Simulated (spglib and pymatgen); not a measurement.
Consider the following.

```yaml
crystal:
  lattice:
    - [4.04579, 0.00000, 0.00000]
    - [0.00000, 4.04579, 0.00000]
    - [0.00000, 0.00000, 4.04579]
  atoms:
    - { symbol: Lu, position: [0.00000, 0.00000, 0.00000] }
    - { symbol: Pt, position: [0.00000, 0.50000, 0.50000] }
    - { symbol: Pt, position: [0.50000, 0.00000, 0.50000] }
    - { symbol: Pt, position: [0.50000, 0.50000, 0.00000] }
```

Question: Find the space group, the conventional cell and the occupied Wyckoff positions.

Answer: Cubic, point group m-3m, Pearson symbol cP4, Cu3Au type structure; the primitive cell holds 4 atoms. Sites, in one of the equivalent choices of origin:

Space group Pm-3m (No. 221); a = 4.046 Å, b = 4.046 Å, c = 4.046 Å, α = 90.00°, β = 90.00°, γ = 90.00°

```csv
atom,site,symmetry,x,y,z
Lu,1a,m-3m,0.0000,0.0000,0.0000
Pt,3c,4/mm.m,0.0000,0.5000,0.5000
```

Coordinates from mp-790 of the Materials Project (computed, not measured). Analysis: spglib and pymatgen, 0.01 Å.
